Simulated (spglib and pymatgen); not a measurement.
The cell below is in an arbitrary setting: basis, origin, orientation and order of atoms are not standard.

```
CELL_PARAMETERS angstrom
     -2.36177     1.04097    -5.11191
     -3.07909    -2.15480     3.71560
      1.68379     4.01268     3.72243
ATOMIC_POSITIONS crystal
  Li 0.67360 0.40561 0.05929
  Li 0.12236 0.12999 0.33491
  Nb 0.10919 0.62340 0.84150
  Nb 0.68677 0.91220 0.55270
  O  0.91430 0.32996 0.48101
  O  0.22773 0.81364 0.25926
  O  0.56823 0.72196 0.13494
  O  0.88166 0.20564 0.91319
  O  0.61973 0.55171 0.65126
  O  0.17623 0.98389 0.74294
```

Problem. What is the symmetry of this crystal? Give space group, standard cell and sites.

Solution. Trigonal, point group -3, Pearson symbol hR10; the primitive cell holds 10 atoms. Sites, in one of the equivalent choices of origin:

Space group R-3, hexagonal axes (No. 148); a = b = 5.2849 Å, c = 14.5379 Å, α = β = 90.00°, γ = 120.00°

| atom | site | symmetry | x | y | z |
|---|---|---|---|---|---|
| Li | 6c | 3. | 0.0000 | 0.0000 | 0.3622 |
| Nb | 6c | 3. | 0.0000 | 0.0000 | 0.1444 |
| O | 18f | 1 | 0.3486 | 0.0434 | 0.0892 |

Coordinates from mp-1078377 of the Materials Project (computed, not measured). By spglib and pymatgen, symprec 0.01 Å.
